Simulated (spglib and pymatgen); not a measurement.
Space group Fm-3m (No. 225); a = 5.7537 Å, b = 5.7537 Å, c = 5.7537 Å, α = 90.00°, β = 90.00°, γ = 90.00°

```tsv
atom	site	symmetry	x	y	z
Sn	4b	m-3m	0.5000	0.5000	0.5000
As	4a	m-3m	0.0000	0.0000	0.0000
```

The cell is strained by +2 % along [001]; perpendicular directions and fractional coordinates are kept.

Problem. Which space group has the crystal after this change?

Solution. Tetragonal, point group 4/mmm (order 16, from 48), Pearson symbol tI4. (No energy is implied.) Sites in one of the equivalent settings:

Space group I4/mmm (No. 139); a = 4.0685 Å, b = 4.0685 Å, c = 5.8688 Å, α = 90.00°, β = 90.00°, γ = 90.00°

```json
[
 {"atom": "Sn", "site": "2b", "symmetry": "4/mmm", "x": "0.0000", "y": "0.0000", "z": "0.5000"},
 {"atom": "As", "site": "2a", "symmetry": "4/mmm", "x": "0.0000", "y": "0.0000", "z": "0.0000"}
]
```

The structure is the DFT-relaxed one (GGA, GGA+U or r2SCAN) of Materials Project entry mp-2182. Analysis: spglib and pymatgen, 0.01 Å.
